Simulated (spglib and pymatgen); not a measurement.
## EuAl9Co2 structure problem

```cif
data_Al9Co2Eu
_chemical_formula_sum 'Eu1 Al9 Co2'
_space_group_name_H-M_alt 'P6/mmm'
_space_group_IT_number 191
_space_group_name_Hall '-P 6 2'
_cell_length_a 7.80902
_cell_length_b 7.80902
_cell_length_c 3.87869
_cell_angle_alpha 90.000
_cell_angle_beta 90.000
_cell_angle_gamma 120.000
loop_
_atom_site_label
_atom_site_type_symbol
_atom_site_symmetry_multiplicity
_atom_site_Wyckoff_symbol
_atom_site_fract_x
_atom_site_fract_y
_atom_site_fract_z
_atom_site_occupancy
Eu1 Eu 1 a 0.00000 0.00000 0.00000 1
Al1 Al 6 m 0.42830 0.21415 0.50000 1
Al2 Al 3 f 0.00000 0.50000 0.00000 1
Co1 Co 2 c 0.33333 0.66667 0.00000 1
```

Problem. Compute the powder pattern for Cu Kα radiation (λ = 1.54184 Å).

Solution. Simulated powder pattern, Cu Kα, λ = 1.54184 Å (kinematic, ideal powder, no thermal factors, no anomalous dispersion; the 30 strongest lines at most, above 1 %, up to 2θ = 90°):

```tsv
2θ (°)	d (Å)	I/Imax (%)	hkl
13.09	6.763	5.5	(1 0 -1 0)
22.77	3.905	98	(1 1 -2 0)
22.93	3.879	22	(0001)
26.36	3.381	14	(2 0 -2 0)
26.49	3.365	18	(1 0 -1 1)
32.54	2.752	100	(1 1 -2 1)
35.11	2.556	29	(2 1 -3 0)
35.21	2.549	64	(2 0 -2 1)
40.00	2.254	12	(3 0 -3 0)
46.52	1.952	39	(2 2 -4 0)
46.60	1.949	56	(3 0 -3 1)
46.85	1.939	23	(0002)
52.47	1.744	39	(2 2 -4 1)
52.70	1.737	20	(1 1 -2 2)
54.26	1.691	8.6	(4 0 -4 0)
54.33	1.689	9.5	(3 1 -4 1)
54.55	1.682	4.0	(2 0 -2 2)
59.87	1.545	13	(2 1 -3 2)
62.98	1.476	13	(4 1 -5 0)
63.25	1.470	5.8	(3 0 -3 2)
64.71	1.441	5.7	(3 2 -5 1)
67.96	1.379	19	(4 1 -5 1)
68.16	1.376	24	(2 2 -4 2)
72.65	1.302	11	(3 3 -6 0)
74.45	1.274	6.8	(4 0 -4 2)
77.82	1.227	7.4	(1 1 -2 3)
78.86	1.214	9.0	(4 2 -6 1)
79.34	1.208	6.2	(2 0 -2 3)
82.06	1.174	12	(4 1 -5 2)
86.85	1.122	8.9	(3 0 -3 3)
```

Coordinates from mp-21407 of the Materials Project (computed, not measured). Worked out with spglib and pymatgen to 0.01 Å.
